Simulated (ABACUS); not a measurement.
A self-consistent single point of a (001) slab of TlAuO2 (cut from a parent of space group no. 194; 8 atoms in the cell) with ABACUS.

Level of theory: LDA (PW92), numerical atomic orbitals TZDP (confined pseudo-atomic orbitals; energy shift 0.01 Ry), PseudoDojo 0.4 standard norm-conserving LDA (tails mended) pseudopotentials (ABACUS).

```
CELL_PARAMETERS angstrom
      3.39707     0.00000     0.00000
     -1.69853     2.94195     0.00000
      0.00000     0.00000    22.49540
ATOMIC_POSITIONS crystal
  Tl 0.00000 0.00000 0.68417
  Tl 0.00000 0.00000 0.40587
  Au 0.66667 0.33333 0.54502
  Au 0.33333 0.66667 0.26672
  O  0.66667 0.33333 0.45498
  O  0.33333 0.66667 0.35676
  O  0.33333 0.66667 0.73328
  O  0.66667 0.33333 0.63506
```

Reference input (self-consistent single point, DFT, LDA (PW92), numerical atomic orbitals TZDP (confined pseudo-atomic orbitals; energy shift 0.01 Ry), PseudoDojo 0.4 standard norm-conserving LDA (tails mended) pseudopotentials): basis = TZDP numerical atomic orbitals, energy shift 0.01 Ry; KPT = Gamma 9 9 1 0 0 0; basis_type = lcao; dft_functional = PWLDA; ecutwfc = 100 Ry; smearing_method = gaussian; smearing_sigma = 0.00734986 Ry; potentials = PseudoDojo 0.4 standard norm-conserving LDA (tails mended); symmetry = 1; symmetry_prec = 1e-05; ks_solver = genelpa; scf_nmax = 100. This run's input differs from it in these lines:

```diff
@@ -13,2 +13,8 @@
 smearing_sigma       0.00734986
+efield_flag          1
+dip_cor_flag         1
+efield_dir           2
+efield_pos_max       0.95
+efield_pos_dec       0.1
+efield_amp           0.0
 ks_solver            genelpa
```

Output, abridged:

```
 SELF-CONSISTENT
 -------------------------------------------

                  longest orb rcut (Bohr) = 8.4
   longest nonlocal projector rcut (Bohr) = 2.62
                     search radius (Bohr) = 22

                          real space grid = [ 45, 45, 288 ]
                                 init_chg = atomic

 Adding external electric field:
         Computed dipole along efield_dir = 2
                   Elec. dipole (Ry a.u.) = -0.466842
                     Ion dipole (Ry a.u.) = -0.466838
                   Total dipole (Ry a.u.) = 3.38835e-06
                 Potential amplitute (Ry) = -0.000259271
   [... lines left out ...]

 Adding external electric field:
         Computed dipole along efield_dir = 2
                   Elec. dipole (Ry a.u.) = -0.462697
                     Ion dipole (Ry a.u.) = -0.466838
                   Total dipole (Ry a.u.) = -0.00414136
                 Potential amplitute (Ry) = 0.31689
                      Total length (Bohr) = 38.2591

 Density error is 9.52721113942e-08
 E_KohnSham     -964.0520691922      -13116.6013097041
 E_KS(sigma->0) -964.0505477343      -13116.5806092071
 E_entropy(-TS) -0.0030429158        -0.0414009938
 E_efield       0.0020706434         0.0281725487
 E_Fermi        0.2273107640         3.0927216073
 charge density convergence is achieved
 final etot is -13116.60131 eV
 EFERMI = 3.0927216073 eV

 STATE ENERGY(eV) AND OCCUPATIONS    NSPIN == 1
   [... 51 lines left out ...]

Atomic forces are not shifted if gate_flag or efield_flag == true!

 --------------------------------------------
 !FINAL_ETOT_IS -13116.6013097040577122 eV
 --------------------------------------------
```

The run converged in 43 iterations. Against the reference run the free energy rises by 7.7 meV/atom.

The atom-centred basis is finite, which shifts total energies against plane waves. Forces and stress are left out: the polarisation orbitals used for some of these elements are too diffuse to give them reliably, and gaps can carry the same lack. The bare cut can leave dangling bonds, and the run has no spin polarisation, so a lower magnetic or reconstructed surface may exist. No clean gap shows at this smearing width and mesh (spacing up to 0.24 Å⁻¹); the mesh is coarse for partly filled bands, so the values carry mesh errors.

Cost on one core: about 3 core-minutes (a rough figure).

The atomic orbitals were generated for these runs; they are not ABACUS's published sets and were checked against plane waves on a few crystals only.

“Tails mended”: in these copies of the files the far tail of each local potential was reset to the Coulomb form.
